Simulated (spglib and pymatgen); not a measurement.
Simulated powder pattern, Cu Kα, λ = 1.54184 Å (kinematic, ideal powder, no thermal factors, no anomalous dispersion; the 14 strongest lines at most, above 1 %, up to 2θ = 90°):

```
2θ (°)  I/Imax (%)
------  ----------
12.53           21
17.98           26
18.76           28
25.71           22
26.97           42
27.48           22
27.92           86
28.02           20
28.75           25
28.79          100
30.52           19
31.67           18
33.20           18
54.50           25
```

### Question
Pick the candidate that matches the pattern.
A. VFe2(CuO2)3, P-3m1 (No. 164), a = b = 3.0626 Å, c = 17.3239 Å, α = β = 90.00°, γ = 120.00°
B. V4Zn3(PO4)6, P-1 (No. 2), a = 6.4429 Å, b = 7.9894 Å, c = 9.5081 Å, α = 105.71°, β = 108.48°, γ = 101.10°
C. V6Zn3(FeO6)4, P-1 (No. 2), a = 6.7678 Å, b = 8.1426 Å, c = 9.9466 Å, α = 105.48°, β = 104.98°, γ = 102.29°
D. VFe2BO5, Pbam (No. 55), a = 9.6490 Å, b = 12.5033 Å, c = 3.1074 Å, α = β = γ = 90.00°

### Answer
C, V6Zn3(FeO6)4, P-1 (No. 2), a = 6.7678 Å, b = 8.1426 Å, c = 9.9466 Å, α = 105.48°, β = 104.98°, γ = 102.29°

Other candidates: V4Zn3(PO4)6, DFT-relaxed, Materials Project mp-18097; VFe2(CuO2)3, DFT-relaxed, Materials Project mp-1216357; VFe2BO5, DFT-relaxed, Materials Project mp-1207977.

Structure: Materials Project mp-542803, relaxed with DFT. (spglib and pymatgen; tolerance 0.01 Å.)
